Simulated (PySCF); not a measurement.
Gas-phase reaction: 2 C3H4 (allene) + C4H8 (cyclic) ⇌ 2 C5H8 (cyclic)

Method: PySCF energies plus ideal-gas RRHO corrections (1 bar). 'Table' is the NASA 1993 thermochemical table (part measured, part estimated). † marks an energy on the PBE0/def2-TZVP geometry and frequencies; other levels use their own. 6-31G* has spherical d functions here. All species are closed-shell singlets. B3LYP is the form with VWN-RPA correlation. The harmonic model lacks anharmonicity and excited electronic states, which grow with temperature; levels with a mode under 35 cm⁻¹ are left out. The table's entry may be an old estimate for C4H8 (cyclic), C5H8 (cyclic) (not checked at source).

ΔH° and ΔS° at 298 K: table -342 kJ, -169 J/K; B3LYP/def2-TZVP† -277 kJ, -168 J/K; HF/6-31G* -329 kJ, -167 J/K; HF/def2-TZVP† -302 kJ, -168 J/K.

Question: With the heat capacities included, give log10 K at 500, 1000, 1400, 2000, 2500 K for each.

Answer: 
```tsv
T (K)	table	B3LYP/def2-TZVP†	HF/6-31G*	HF/def2-TZVP†
500	26.8	20.0	25.5	22.6
1000	8.7	5.3	8.1	6.6
1400	3.6	1.2	3.1	2.1
2000	-0.2	-1.9	-0.5	-1.2
2500	-1.9	-3.2	-2.2	-2.7
```
Ten kJ in ΔG° is worth 1.04 decades in K at 500 K and 0.21 at 2500 K. Holding ΔH° and ΔS° at their 298 K values would give -1.7 (table), -3.0 (B3LYP/def2-TZVP†), -1.9 (HF/6-31G*) at 2500 K.
